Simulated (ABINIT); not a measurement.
ABINIT run on CdS (R3m, 2 atoms in the cell): self-consistent single point.

Method: PBE, PAW (JTH v2.0 PBE PAW) (plane waves; ABINIT).

The change in words: lattice scaled by 0.98; ngkpt: 4 4 4 → 10 10 10. Reference geometry:
```yaml
crystal:
  lattice:
    - [0.00000, 2.89545, 2.89545]
    - [2.89545, 0.00000, 2.89545]
    - [2.89545, 2.89545, 0.00000]
  atoms:
    - { symbol: Cd, position: [0.00498, 0.00498, 0.00498] }
    - { symbol: S, position: [0.25000, 0.25000, 0.25000] }
```

Reference input (self-consistent single point, DFT, PBE, plane waves, PAW (JTH v2.0 PBE PAW)): pseudos = [Cd.GGA_PBE-JTH.xml, S.GGA_PBE-JTH.xml]; ecut = 571 eV; pawecutdg = 1143 eV; pawxcdev = 0; occopt = 3; tsmear = 0.02 eV; ngkpt = 4 4 4; nshiftk = 1; shiftk = 0 0 0; potentials = JTH v2.0 PBE PAW; nband = 14; kptopt = 1. This run's input differs from it in these lines:

```diff
@@ -3,7 +3,7 @@
 pseudos "Cd.GGA_PBE-JTH.xml, S.GGA_PBE-JTH.xml"
-acell 7.7380215452 7.7380215452 7.7380215452
+acell 7.5832611143 7.5832611143 7.5832611143
 rprim
-         0.0000000000    0.7071067812    0.7071067812
+        -0.0000000000    0.7071067812    0.7071067812
          0.7071067812    0.0000000000    0.7071067812
-         0.7071067812    0.7071067812    0.0000000000
+         0.7071067812    0.7071067812   -0.0000000000
 natom 2
@@ -13,4 +13,4 @@
 xcart
-         0.0288676365    0.0288676365    0.0288676365
-         1.4477250000    1.4477250000    1.4477250000
+         0.0282902838    0.0282902838    0.0282902838
+         1.4187705000    1.4187705000    1.4187705000
       Angstrom
@@ -23,3 +23,3 @@
 kptopt 1
-ngkpt 4 4 4
+ngkpt 10 10 10
 nshiftk 1
```

Output, abridged:

```
--- !BeginCycle
solver: {iscf: 17, nstep: 80, nline: 4, wfoptalg: 10, }
tolerances: {tolvrs: 1.00E-11, }
...

     iter   Etot(hartree)      deltaE(h)  residm     nres2
 ETOT  1  -57.856734363708    -5.786E+01 1.395E-01 6.163E+00
 ETOT  2  -57.924916985335    -6.818E-02 3.070E-01 7.027E+02
 ETOT  3  -57.918653386121     6.264E-03 1.428E-01 8.214E-01
 ETOT  4  -57.917093000521     1.560E-03 2.077E-01 1.290E-01
 ETOT  5  -57.917101982746    -8.982E-06 3.310E-02 2.488E-02
   [... 10 lines left out ...]
 ETOT 16  -57.917164726244    -5.934E-10 1.026E-02 1.514E-09
 ETOT 17  -57.917164726377    -1.324E-10 8.377E-03 1.875E-10
 ETOT 18  -57.917164726410    -3.363E-11 3.835E-03 4.731E-11
 ETOT 19  -57.917164726421    -1.040E-11 2.583E-03 7.514E-12
 At SCF step   19       nres2   =  7.51E-12 < tolvrs=  1.00E-11 =>converged.

 Cartesian components of stress tensor (hartree/bohr^3)
  sigma(1 1)= -3.23506017E-04  sigma(3 2)= -3.79687772E-05
  sigma(2 2)= -3.23506017E-04  sigma(3 1)= -3.79687772E-05
  sigma(3 3)= -3.23506017E-04  sigma(2 1)= -3.79687772E-05

 ----iterations are completed or convergence reached----

 reduced coordinates (array xred) for    2 atoms
       0.004985000027      0.004985000027      0.004985000027
       0.250000001086      0.250000001086      0.250000001086
 cartesian forces (eV/Angstrom) at end:
    1     -0.21457207547463    -0.21457207547463    -0.21457207547463
    2      0.21457207547463     0.21457207547463     0.21457207547463
 frms,max,avg= 2.1457208E-01 2.1457208E-01  -2.778E-06 -2.778E-06 -2.778E-06 e/A
   [... lines left out ...]
 Fermi (or HOMO) energy (hartree) =   0.19233   Average Vxc (hartree)=  -0.34204
 Fermi (or HOMO) energy (eV) =   5.23350   Average Vxc (eV)=  -9.30750
   [... lines left out ...]
'-kT*entropy'       :  5.64288397579187E-16
total_energy        : -5.79171649649891E+01
total_energy_eV     : -1.57600620794526E+03
...

-Cartesian components of stress tensor (GPa)         [Pressure=  9.5179E+00 GPa]
- sigma(1 1)= -9.51787402E+00  sigma(3 2)= -1.11707980E+00
- sigma(2 2)= -9.51787402E+00  sigma(3 1)= -1.11707980E+00
- sigma(3 3)= -9.51787402E+00  sigma(2 1)= -1.11707980E+00

 Calculation completed.
```

The run converged in 19 iterations. Against the reference run the free energy rises by 44.1 meV/atom, the pressure goes from 4.63 to 9.52 GPa, the largest force goes from 0.309 to 0.372 eV/Å and the gap on the mesh goes from 1.155 to 1.292 eV.

The starting cell has typed, rounded lattice constants, without a prior relaxation at this level. Its lattice was rescaled by up to half a per cent. One atom was moved a little off its site on purpose. For this run, on top of that: lattice scaled by 0.98. With a pressure of about 10 GPa the cell is away from its equilibrium volume at this level.

Cost on one core of a shared machine: roughly 2 min.
